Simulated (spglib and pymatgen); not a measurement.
Eu11(ZnAs2)6 in C2/m

Space group C2/m (No. 12); a = 30.120 Å, b = 4.310 Å, c = 11.671 Å, α = 90.00°, β = 109.75°, γ = 90.00°

```tsv
atom	site	symmetry	x	y	z
Eu	4i	m	0.0167	0.0000	0.6776
Eu	4i	m	0.1127	0.0000	0.5122
Eu	4i	m	0.1262	0.0000	0.0208
Eu	4i	m	0.1989	0.0000	0.3477
Eu	4i	m	0.2821	0.0000	0.1363
Eu	2a	2/m	0.0000	0.0000	0.0000
Zn	4i	m	0.2190	0.0000	0.6694
Zn	4i	m	0.4009	0.0000	0.2486
Zn	4i	m	0.0475	0.5000	0.2358
As	4i	m	0.0864	0.0000	0.2378
As	4i	m	0.1448	0.0000	0.7832
As	4i	m	0.3069	0.0000	0.4536
As	4i	m	0.4551	0.0000	0.1209
As	4i	m	0.4576	0.0000	0.4902
As	4i	m	0.2076	0.5000	0.1458
```

Problem. Do the factor-group analysis of the Γ-point phonons.

Solution. Point group 2/m, 29 atoms in the primitive cell, 87 modes. Γ = 28Ag + 14Bg + 15Au + 30Bu. Acoustic: Au + 2Bu. IR active: 14Au + 28Bu. Raman active: 28Ag + 14Bg. Silent: none. (Labels as in phonopy's character tables, standard setting.)

Problem. Can this crystal be polar, piezoelectric or chiral, and how many independent tensor components has it?

Solution. 
| Quantity | Value |
|---|---|
| Point group | 2/m |
| Centre of inversion | yes |
| Chiral (Sohncke) group | no |
| Spontaneous polarisation | forbidden |
| Dielectric tensor | 4 independent; non-zero ε11, ε22, ε33, ε13 |
| Piezoelectric tensor | all zero |
| Elastic tensor | 13 independent; non-zero C11, C12, C13, C15, C22, C23, C25, C33, C35, C44, C46, C55, C66 |

(Cartesian frame: b along y, a along x; Voigt indices.)

Coordinates from mp-1194247 of the Materials Project (computed, not measured). By spglib and pymatgen, symprec 0.01 Å.
